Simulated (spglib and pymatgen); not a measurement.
Film: Tm2MgGe2, P4/mbm (No. 127), a = b = 7.1529 Å, c = 4.1629 Å, α = β = γ = 90.00°.

Substrate: CaF2, Fm-3m (No. 225), a = b = c = 5.5160 Å, α = β = γ = 90.00°; face (001).

### Question
How well do low-index faces of Tm2MgGe2 match CaF2 (001)? Give a small common cell within about 3 % in length and 1 % in angle.

### Answer
This is not unique; one that fits is lattice matching after Zur and McGill, cells up to 250 Å², about 3 % in length and 1 % in angle, strain as put on the film; geometry alone, chemistry at the interface ignored.

| film face | film meshes | substrate meshes | area (Å²) | side 1 (Å) | side 2 (Å) | angle (°) | strain 1 (%) | strain 2 (%) |
|---|---|---|---|---|---|---|---|---|
| (001) | 4 | 13 | 197.8 | 14.06 | 14.06 | 90.0 | -1.7 | -1.7 |
| (100) | none | – | – | – | – | – | – | – |
| (110) | 5 | 14 | 213.0 | 11.03 | 19.50 | 81.9 | +0.9 | +0.1 |
| (101) | none | – | – | – | – | – | – | – |

CaF2: Coordinates from mp-2741 of the Materials Project (computed, not measured).

Coordinates from mp-865403 of the Materials Project (computed, not measured). Analysis: spglib and pymatgen, 0.01 Å.
